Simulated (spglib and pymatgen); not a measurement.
## Sm2Sn2O7 in Fd-3m

Space group Fd-3m, origin choice 1 (No. 227); a = b = c = 10.535 Å, α = β = γ = 90.00°

```
atom  site  symmetry       x       y       z
----  ----  --------  ------  ------  ------
Sm     16d      .-3m  0.6250  0.6250  0.6250
Sn     16c      .-3m  0.1250  0.1250  0.1250
O       8b      -43m  0.5000  0.5000  0.5000
O      48f      2.mm  0.0000  0.0000  0.2097
```

Task: What layers does a cut along (211) meet, and what is the surface unit cell?

Result: Surface mesh 7.449 Å × 18.246 Å, angle 90.0°, area 135.92 Å². The stacking repeats (up to a lateral shift) every 2.150 Å. Layers (atoms within 0.1 Å grouped), per mesh:

```
layer  height (Å)       atoms  formal charge  gap to next (Å)
-----  ----------  ----------  -------------  ---------------
1            0.00          O2             -4             0.35
2            0.35  O2 Sn2 Sm2            +10             0.35
3            0.69          O2             -4             0.55
4            1.25          O4             -8             0.17
5            1.42     Sn2 Sm2            +14             0.17
6            1.60          O4             -8             0.55
```

With formal charges Sm +3, Sn +4, O -2: every repeat unit of whole layers carries a dipole, Tasker type III (polar); the ideal cut needs charge compensation.

Coordinates from mp-2883 of the Materials Project (computed, not measured). (spglib and pymatgen; tolerance 0.01 Å.)
